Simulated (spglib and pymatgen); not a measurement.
## Sm(GePt)₂ in P4/nmm

Space group P4/nmm, origin choice 1 (No. 129); a = b = 4.340 Å, c = 9.952 Å, α = β = γ = 90.00°

```csv
atom,site,symmetry,x,y,z
Sm,2c,4mm,0.0000,0.5000,0.2531
Ge,2b,-4m2,0.5000,0.5000,0.5000
Ge,2c,4mm,0.5000,0.0000,0.1305
Pt,2a,-4m2,0.0000,0.0000,0.0000
Pt,2c,4mm,0.5000,0.0000,0.3760
```

### Question
Describe the stacking of atomic layers parallel to (110) and the surface mesh of an ideal cut.

### Answer
Surface mesh 6.138 Å × 9.952 Å, angle 90.0°, area 61.08 Å². The stacking repeats (up to a lateral shift) every 3.069 Å. Layers (atoms within 0.1 Å grouped), per mesh:

```csv
layer,height (Å),atoms,gap to next (Å)
1,0.00,Ge2 Pt2 Sm2,1.53
2,1.53,Ge2 Pt2,1.53
```

Coordinates from mp-1092291 of the Materials Project (computed, not measured). (spglib and pymatgen; tolerance 0.01 Å.)
